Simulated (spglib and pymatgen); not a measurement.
**AgCO3: a form to analyse**

Space group R-3c, hexagonal axes (No. 167); a = b = 4.967 Å, c = 15.918 Å, α = β = 90.00°, γ = 120.00°

```tsv
atom	site	symmetry	x	y	z
Ag	6b	-3.	0.0000	0.0000	0.0000
C	6a	32	0.0000	0.0000	0.2500
O	18e	.2	0.2592	0.2592	0.2500
```

Task: Which lines does a powder of this crystal give with neutron radiation (λ = 1.5401 Å)?

Result: Simulated powder pattern, neutron, λ = 1.5401 Å (kinematic, ideal powder, no thermal factors, coherent scattering alone; the 30 strongest lines at most, above 1 %, up to 2θ = 90°):

| 2θ (°) | I/Imax (%) | hkl |
|---|---|---|
| 23.48 | 18 | (0 1 -1 2) |
| 30.57 | 100 | (1 0 -1 4) |
| 33.75 | 29 | (0006) |
| 36.13 | 8.8 | (1 1 -2 0) |
| 40.04 | 58 | (1 1 -2 3) |
| 43.54 | 4.2 | (2 0 -2 2) |
| 48.03 | 6.6 | (0 2 -2 4) |
| 50.27 | 8.5 | (1 1 -2 6) |
| 50.48 | 41 | (0 1 -1 8) |
| 56.87 | 25 | (2 1 -3 1) |
| 57.82 | 4.0 | (1 2 -3 2) |
| 61.55 | 11 | (2 1 -3 4) |
| 62.11 | 3.2 | (1 0 -1 10) |
| 63.64 | 4.2 | (2 0 -2 8) |
| 64.26 | 21 | (1 2 -3 5) |
| 64.62 | 27 | (1 1 -2 9) |
| 64.97 | 36 | (3 0 -3 0) |
| 70.97 | 23 | (0 0 0 12) |
| 71.22 | 18 | (2 1 -3 7) |
| 74.01 | 1.9 | (0 2 -2 10) |
| 75.25 | 11 | (3 0 -3 6)+(0 3 -3 6) |
| 75.42 | 8.1 | (1 2 -3 8) |
| 76.66 | 3.2 | (2 2 -4 0) |
| 81.49 | 6.6 | (3 1 -4 2) |
| 82.32 | 4.9 | (1 1 -2 12) |
| 84.74 | 45 | (1 3 -4 4) |
| 85.23 | 2.4 | (2 1 -3 10) |
| 86.43 | 3.3 | (2 2 -4 6) |
| 88.94 | 2.1 | (0 1 -1 14) |

Coordinates from mp-753176 of the Materials Project (computed, not measured). By spglib and pymatgen, symprec 0.01 Å.
